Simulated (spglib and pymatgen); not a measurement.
# Sm(BIr)₄ structure problem

```yaml
crystal:
  lattice:
    - [7.68556, 0.00000, 0.00000]
    - [0.00000, 7.68556, 0.00000]
    - [0.00000, 0.00000, 3.98656]
  atoms:
    - { symbol: Sm, position: [0.00000, 0.00000, 0.00000] }
    - { symbol: Sm, position: [0.50000, 0.50000, 0.50000] }
    - { symbol: B, position: [0.65811, 0.77889, 0.11045] }
    - { symbol: B, position: [0.72111, 0.15811, 0.61045] }
    - { symbol: B, position: [0.34189, 0.22111, 0.11045] }
    - { symbol: B, position: [0.27889, 0.84189, 0.61045] }
    - { symbol: B, position: [0.84189, 0.72111, 0.38955] }
    - { symbol: B, position: [0.77889, 0.34189, 0.88955] }
    - { symbol: B, position: [0.15811, 0.27889, 0.38955] }
    - { symbol: B, position: [0.22111, 0.65811, 0.88955] }
    - { symbol: Ir, position: [0.15979, 0.39081, 0.88920] }
    - { symbol: Ir, position: [0.10919, 0.65979, 0.38920] }
    - { symbol: Ir, position: [0.84021, 0.60919, 0.88920] }
    - { symbol: Ir, position: [0.89081, 0.34021, 0.38920] }
    - { symbol: Ir, position: [0.34021, 0.10919, 0.61080] }
    - { symbol: Ir, position: [0.39081, 0.84021, 0.11080] }
    - { symbol: Ir, position: [0.65979, 0.89081, 0.61080] }
    - { symbol: Ir, position: [0.60919, 0.15979, 0.11080] }
```

**Question.** Give the reciprocal lattice vectors (with 2π) and the volume of the Brillouin zone.

**Answer.** rows in 1/Å:
```
0.8175  0.0000  0.0000
0.0000  0.8175  0.0000
0.0000  0.0000  1.5761
```

Zone volume 1.053 Å⁻³.

**Question.** How many irreducible k-points remain of a Γ-centred 4×4×6 mesh, with time reversal?

**Answer.** 24 of 96.

The structure is the DFT-relaxed one (GGA, GGA+U or r2SCAN) of Materials Project entry mp-1188143. Analysis: spglib and pymatgen, 0.01 Å.
